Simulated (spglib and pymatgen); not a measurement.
Total pair distribution g(r) of the ideal crystal, all pairs weighted alike, broadened by a Gaussian of σ = 0.08 Å:

```
r (Å) | g(r)
      1.8 |  0.00
      1.9 |  0.01
      2.0 | # 0.22
      2.1 | ######### 1.73
      2.2 | ########################### 5.08
      2.3 | ############################## 5.71
      2.4 | ########## 1.91
      2.5 | # 0.17
      2.6 |  0.00
      2.7 |  0.00
      2.8 |  0.01
      2.9 | # 0.17
      3.0 | ##### 1.03
      3.1 | ####### 1.38
      3.2 | ### 0.61
      3.3 | ## 0.31
      3.4 | # 0.12
      3.5 | ### 0.48
      3.6 | ######## 1.45
      3.7 | ########### 2.12
      3.8 | ########## 1.93
      3.9 | ###### 1.14
      4.0 | # 0.27
      4.1 | #### 0.72
      4.2 | ######## 1.61
      4.3 | ##### 1.03
      4.4 | ##### 0.99
      4.5 | ######## 1.44
      4.6 | ####### 1.29
      4.7 | #### 0.67
      4.8 | # 0.21
      4.9 | ## 0.47
      5.0 | ## 0.46
      5.1 | # 0.23
      5.2 | #### 0.82
      5.3 | ######### 1.70
      5.4 | ######### 1.78
      5.5 | ######## 1.55
      5.6 | ###### 1.22
      5.7 | ##### 0.91
      5.8 | ###### 1.20
      5.9 | ######## 1.44
      6.0 | ####### 1.39
```

Pick the candidate that matches the pair distribution.
A. LaBe13, Fm-3c (No. 226), a = b = c = 10.4075 Å, α = β = γ = 90.00°
B. La2Ir7, R-3m, hexagonal axes (No. 166), a = b = 5.4294 Å, c = 39.5287 Å, α = β = 90.00°, γ = 120.00°
C. BeTe, P6₃mc (No. 186), a = b = 3.9966 Å, c = 6.5868 Å, α = β = 90.00°, γ = 120.00°
D. BeH2, Ibam (No. 72), a = 4.1016 Å, b = 8.9605 Å, c = 7.6358 Å, α = β = γ = 90.00°

A, LaBe13, Fm-3c (No. 226), a = b = c = 10.4075 Å, α = β = γ = 90.00°

Other candidates: BeH2, DFT-relaxed, Materials Project mp-768203; La2Ir7, DFT-relaxed, Materials Project mp-1190236; BeTe, DFT-relaxed, Materials Project mp-1183441.

Coordinates from mp-1193251 of the Materials Project (computed, not measured). Analysis: spglib and pymatgen, 0.01 Å.
